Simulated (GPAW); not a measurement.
## Work function of Hf2NO2 MXene monolayer at several levels

Wanted: work functions and dipole of Hf2NO2 MXene monolayer, with the cost of each level.

Method: GPAW, PAW setups; layer in a repeated cell with vacuum, relaxation of atoms and in-plane cell, in the first sound run; inputs show where later runs differ, in GPAW 26.7.0.

## 1. Set-up

The cell holds 5 atoms: 2 O, 2 Hf and 1 N. Cell: a = 3.217 Å, b = 3.217 Å, c = 19.025 Å, α = 90.0°, β = 90.0°, γ = 120.0°. Vacuum lies along c.

## 2. Relaxation

Forces are removed first; all later runs use this geometry.

run.py reads:

```python
import json
import numpy as np
from ase import Atoms
from ase.filters import FrechetCellFilter
from ase.optimize import BFGS
from gpaw import GPAW, PW

slab = Atoms(
    ['O', 'Hf', 'N', 'Hf', 'O'],
    positions=[
        [-0.00000, 1.85762, 7.00000],
        [1.60875, 0.92881, 8.24276],
        [0.00000, 0.00000, 9.51230],
        [-0.00000, 1.85762, 10.78184],
        [1.60875, 0.92881, 12.02460]],
    cell=[[3.2175, 0.0, 0.0], [-1.60875, 2.78644, 0.0], [0.0, 0.0, 19.0246]],
    pbc=[True, True, True])

slab.calc = GPAW(mode=PW(600), xc='PBE', kpts={'size': (12, 12, 1), 'gamma': True},
                 occupations={'name': 'fermi-dirac', 'width': 0.05}, nbands='160%',
                 convergence={'density': 1e-05}, maxiter=200,
                 symmetry={'tolerance': 1e-3}, txt='slab.txt')
result = {}
# The in-plane cell is free; stress needs a cell that repeats along all three vectors
path = []
opt = BFGS(FrechetCellFilter(slab, mask=[1, 1, 0, 0, 0, 1]), maxstep=0.2)
opt.attach(lambda: path.append((slab.get_potential_energy(), slab.positions.tolist(), slab.get_forces().tolist())))
result['relaxed'] = bool(opt.run(fmax=0.02, steps=45))
result['path'] = path
result['cell'] = slab.cell.tolist()
print('in-plane lattice', slab.cell.cellpar().round(4)[[0, 1, 5]])
energy = slab.get_potential_energy()
fermi = slab.calc.get_fermi_level()
v = slab.calc.get_electrostatic_potential().mean((0, 1)) - fermi
n = slab.calc.get_pseudo_density().mean((0, 1))
L = slab.cell[2, 2]
z = np.arange(len(v)) * L / len(v)
low, high = slab.positions[:, 2].min(), slab.positions[:, 2].max()
below, above = np.interp([low - 4.8, high + 4.8], z, v)
slopes = [np.interp(x, z, np.gradient(v, z)) for x in (low - 4.8, high + 4.8)]
eps = np.array([[slab.calc.get_eigenvalues(k, s) for k in range(len(slab.calc.get_ibz_k_points()))]
                for s in range(slab.calc.get_number_of_spins())]) - fermi
top, bottom = eps[eps < 0].max(), eps[eps > 0].min()
dipole = slab.get_dipole_moment()[2]
print(f'energy {energy:.4f} eV, Fermi level {fermi:.4f} eV, dipole {dipole:.5f} e A')
print(f'potential 4.8 A off the faces, from the Fermi level: lower {below:.4f} eV, upper {above:.4f} eV')
print(f'slope of the potential there: lower {slopes[0]:.5f}, upper {slopes[1]:.5f} eV/A')
print(f'nearest levels on the mesh: {top:.4f} and {bottom:.4f} eV')
print('magnetic moment', round(slab.get_magnetic_moment(), 3))
result.update(energy=energy, fermi=fermi, dipole=dipole, below=below, above=above, slopes=slopes, edges=[top, bottom],
              z=z.tolist(), v=v.tolist(), n=n.tolist(), positions=slab.positions.tolist(),
              forces=slab.get_forces(apply_constraint=False).tolist(), moments=slab.get_magnetic_moments().tolist())
json.dump(result, open('result.json', 'w'))
```

Run with:

```console
> OMP_NUM_THREADS=1 OPENBLAS_NUM_THREADS=1 python run.py
```

The program printed:

```text
Step          Energy          fmax
BFGS:    0      -45.282669        4.677282
BFGS:    1      -45.985040        1.886247
BFGS:    2      -46.171189        0.567753
BFGS:    3      -46.179820        0.407156
BFGS:    4      -46.194313        0.151353
BFGS:    5      -46.195926        0.134114
BFGS:    6      -46.201033        0.139896
BFGS:    7      -46.208672        0.119627
BFGS:    8      -46.216329        0.082719
BFGS:    9      -46.219801        0.021708
BFGS:   10      -46.219642        0.001670
in-plane lattice [  3.1988   3.1988 120.    ]
energy -46.2103 eV, Fermi level 0.9143 eV, dipole -0.00015 e A
potential 4.8 A off the faces, from the Fermi level: lower 4.6642 eV, upper 4.6642 eV
slope of the potential there: lower -0.00045, upper 0.00045 eV/A
nearest levels on the mesh: -0.0225 and 0.0223 eV
magnetic moment 0.0
```

Elapsed: 7.7 min, on 1 thread of Intel Xeon Platinum 8375C at 2.90GHz (Ice Lake), shared host; peak memory 0.47 GiB.

This step gave:

```
dipole along the normal                    : -1.55e-4 e·Å
levels nearest the Fermi level on the mesh : -0.02251, 0.02234 eV from the Fermi level
```

The electrostatic potential energy of an electron (without an applied field's), less the Fermi level, planar mean by z:

```
z (Å)  electrostatic potential energy of an electron (without an applied field's), less the Fermi level, planar mean (eV)
    0                                                                                                                4.66
    1                                                                                                                4.66
    2                                                                                                                4.66
    3                                                                                                                4.66
    4                                                                                                                4.66
    5                                                                                                                4.65
    6                                                                                                                4.27
    7                                                                                                               -8.67
    8                                                                                                               -22.7
    9                                                                                                               -7.81
   10                                                                                                               -7.73
   11                                                                                                               -23.1
   12                                                                                                               -9.47
   13                                                                                                                4.23
   14                                                                                                                4.65
   15                                                                                                                4.66
   16                                                                                                                4.66
   17                                                                                                                4.66
   18                                                                                                                4.66
```

The pseudo valence density, planar mean oscillates, so the rows of the table below give means over windows of 0.5 Å about each position, cut where the curve ends. Its maxima inside the range that stand out by 2 % of the span (Å: e/Å³): 7.22: 0.915, 8.10: 1.19, 9.51: 0.681, 10.92: 1.19, 11.80: 0.915. Its minima: 7.57: 0.800, 8.98: 0.509, 10.04: 0.509, 11.45: 0.800.

The pseudo valence density, planar mean by z; means over each step:

```
z (Å)  pseudo valence density, planar mean (e/Å³)
  4.0                                      3.1e-5
  4.5                                      1.6e-4
  5.0                                      9.5e-4
  5.5                                     0.00560
  6.0                                      0.0351
  6.5                                       0.217
  7.0                                       0.721
  7.5                                       0.845
  8.0                                        1.07
  8.5                                       0.837
  9.0                                       0.554
  9.5                                       0.657
 10.0                                       0.556
 10.5                                       0.808
 11.0                                        1.08
 11.5                                       0.848
 12.0                                       0.741
 12.5                                       0.237
 13.0                                      0.0383
 13.5                                     0.00605
 14.0                                     0.00101
 14.5                                      1.8e-4
 15.0                                      3.4e-5
```

The relaxation lowered the energy of the cell by 0.933 eV (energies extrapolated to zero smearing; the optimiser's log prints free energies). The largest force left on a free atom is 0.0017 eV/Å.

## 3. Plane waves, PBE

With the geometry fixed, the planar mean of the potential gives the vacuum level on each side.

This step: GPAW, PAW setups; slab in vacuum (GPAW 26.7.0).

The cell differs from the one that the last finished run ended in (c 19.025 → 18.695 Å).

Changes to run.py since step 2:

```diff
@@ -3,4 +3,2 @@
 from ase import Atoms
-from ase.filters import FrechetCellFilter
-from ase.optimize import BFGS
 from gpaw import GPAW, PW
@@ -10,23 +8,16 @@
     positions=[
-        [-0.00000, 1.85762, 7.00000],
-        [1.60875, 0.92881, 8.24276],
-        [0.00000, 0.00000, 9.51230],
-        [-0.00000, 1.85762, 10.78184],
-        [1.60875, 0.92881, 12.02460]],
-    cell=[[3.2175, 0.0, 0.0], [-1.60875, 2.78644, 0.0], [0.0, 0.0, 19.0246]],
-    pbc=[True, True, True])
+        [-0.00000, 1.84684, 7.00000],
+        [1.59941, 0.92342, 8.00403],
+        [-0.00000, 0.00000, 9.34762],
+        [-0.00000, 1.84684, 10.69120],
+        [1.59941, 0.92342, 11.69523]],
+    cell=[[3.19882, 0.0, 0.0], [-1.59941, 2.77027, 0.0], [0.0, 0.0, 18.6952]],
+    pbc=[True, True, False])
 
-slab.calc = GPAW(mode=PW(600), xc='PBE', kpts={'size': (12, 12, 1), 'gamma': True},
+slab.calc = GPAW(mode=PW(500), xc='PBE', kpts={'size': (12, 12, 1), 'gamma': True},
                  occupations={'name': 'fermi-dirac', 'width': 0.05}, nbands='160%',
                  convergence={'density': 1e-05}, maxiter=200,
+                 poissonsolver={'dipolelayer': 'xy'},
                  symmetry={'tolerance': 1e-3}, txt='slab.txt')
 result = {}
-# The in-plane cell is free; stress needs a cell that repeats along all three vectors
-path = []
-opt = BFGS(FrechetCellFilter(slab, mask=[1, 1, 0, 0, 0, 1]), maxstep=0.2)
-opt.attach(lambda: path.append((slab.get_potential_energy(), slab.positions.tolist(), slab.get_forces().tolist())))
-result['relaxed'] = bool(opt.run(fmax=0.02, steps=45))
-result['path'] = path
-result['cell'] = slab.cell.tolist()
-print('in-plane lattice', slab.cell.cellpar().round(4)[[0, 1, 5]])
 energy = slab.get_potential_energy()
```

The program printed:

```text
energy -45.1012 eV, Fermi level 1.0198 eV, dipole 0.00033 e A
potential 4.8 A off the faces, from the Fermi level: lower 4.6652 eV, upper 4.6552 eV
slope of the potential there: lower -0.00173, upper 0.00173 eV/A
nearest levels on the mesh: -0.0191 and 0.0245 eV
magnetic moment 0.0
```

The job ended after 47 s (1 thread; peak memory 0.24 GiB).

This step gave:

```
dipole along the normal                    : 3.28e-4 e·Å
levels nearest the Fermi level on the mesh : -0.01909, 0.02446 eV from the Fermi level
upper work function                        : 4.655 eV
lower work function                        : 4.665 eV
```

The electrostatic potential energy of an electron (without an applied field's), less the Fermi level, planar mean by z:

```
z (Å)  electrostatic potential energy of an electron (without an applied field's), less the Fermi level, planar mean (eV)
    0                                                                                                                4.66
    1                                                                                                                4.67
    2                                                                                                                4.67
    3                                                                                                                4.66
    4                                                                                                                4.66
    5                                                                                                                4.64
    6                                                                                                                3.95
    7                                                                                                               -12.7
    8                                                                                                               -24.3
    9                                                                                                               -8.19
   10                                                                                                               -9.43
   11                                                                                                               -19.6
   12                                                                                                               -4.21
   13                                                                                                                4.41
   14                                                                                                                4.64
   15                                                                                                                4.65
   16                                                                                                                4.65
   17                                                                                                                4.66
   18                                                                                                                4.66
```

The pseudo valence density, planar mean oscillates, so the rows of the table below give means over windows of 1 Å about each position, cut where the curve ends. Its maxima inside the range that stand out by 2 % of the span (Å: e/Å³): 7.1: 0.912, 8.0: 1.20, 9.3: 0.677, 10.7: 1.20, 11.6: 0.912. Its minima: 7.4: 0.800, 8.8: 0.502, 9.9: 0.502, 11.3: 0.800.

Table of pseudo valence density, planar mean by z; means over each step:

```
z (Å)  pseudo valence density, planar mean (e/Å³)
    4                                      7.9e-5
    5                                     0.00240
    6                                      0.0919
    7                                       0.749
    8                                       0.969
    9                                       0.603
   10                                       0.646
   11                                       0.979
   12                                       0.555
   13                                      0.0311
   14                                      8.4e-4
   15                                      2.8e-5
```

The potential is flat to 0.002 eV/Å where it is read, so the vacuum is wide enough.

## 4. Self-consistent run: xc = "LDA"

The same geometry under LDA, to see how far the functional moves the levels against the vacuum.

Changes to run.py since step 3:

```diff
@@ -16,3 +16,3 @@
 
-slab.calc = GPAW(mode=PW(500), xc='PBE', kpts={'size': (12, 12, 1), 'gamma': True},
+slab.calc = GPAW(mode=PW(500), xc='LDA', kpts={'size': (12, 12, 1), 'gamma': True},
                  occupations={'name': 'fermi-dirac', 'width': 0.05}, nbands='160%',
```

The program printed:

```text
energy -49.6281 eV, Fermi level 0.5726 eV, dipole 0.00033 e A
potential 4.8 A off the faces, from the Fermi level: lower 5.1095 eV, upper 5.0995 eV
slope of the potential there: lower -0.00175, upper 0.00175 eV/A
nearest levels on the mesh: -0.0128 and 0.0258 eV
magnetic moment 0.0
```

Wall time 48 s (1 thread); peak memory 0.24 GiB.

Numbers from this step:

```yaml
levels_nearest_the_fermi_level_on_the_mesh: -0.01283, 0.02576 eV from the Fermi level
upper_work_function: 5.100 eV
lower_work_function: 5.109 eV
```

Table of electrostatic potential energy of an electron (without an applied field's), less the Fermi level, planar mean by z:

```
z (Å)  electrostatic potential energy of an electron (without an applied field's), less the Fermi level, planar mean (eV)
    0                                                                                                                5.11
    1                                                                                                                5.11
    2                                                                                                                5.11
    3                                                                                                                5.11
    4                                                                                                                5.11
    5                                                                                                                5.09
    6                                                                                                                4.40
    7                                                                                                               -12.2
    8                                                                                                               -23.8
    9                                                                                                               -7.78
   10                                                                                                               -8.97
   11                                                                                                               -19.1
   12                                                                                                               -3.80
   13                                                                                                                4.86
   14                                                                                                                5.09
   15                                                                                                                5.10
   16                                                                                                                5.10
   17                                                                                                                5.10
   18                                                                                                                5.10
```

The pseudo valence density, planar mean oscillates, so the rows of the table below give means over windows of 1 Å about each position, cut where the curve ends. Its maxima inside the range that stand out by 2 % of the span (Å: e/Å³): 7.1: 0.912, 8.0: 1.20, 9.3: 0.676, 10.7: 1.20, 11.6: 0.912. Its minima: 7.4: 0.800, 8.8: 0.502, 9.9: 0.502, 11.3: 0.800.

Pseudo valence density, planar mean against z; means over each step:

```
z (Å)  pseudo valence density, planar mean (e/Å³)
    4                                      7.2e-5
    5                                     0.00237
    6                                      0.0922
    7                                       0.748
    8                                       0.970
    9                                       0.602
   10                                       0.646
   11                                       0.979
   12                                       0.554
   13                                      0.0314
   14                                      8.1e-4
   15                                      2.5e-5
```

Force by atom:

```
atom  x (eV/Å)  y (eV/Å)  z (eV/Å)   size
  O1     0.000     0.000     0.843  0.843
 Hf2     0.000     0.000    -0.061  0.061
  N3     0.000     0.000     0.000  0.000
 Hf4     0.000     0.000     0.061  0.061
  O5     0.000     0.000    -0.843  0.843
```

The upper face's work function is 5.100 eV, against 4.655 eV in the first plane-wave PBE run at this geometry.

(Continued in part 2 of 3.)

[Logs are printed without paths, hosts, clocks, repeated set-up lines and the standing remarks that a program may print on its own settings, such as how far it seeks lower states.]

[Hosts, paths, dates, database ids (printed as entryN), source tags and the programs' standing remarks are cut or masked in the printed files.]
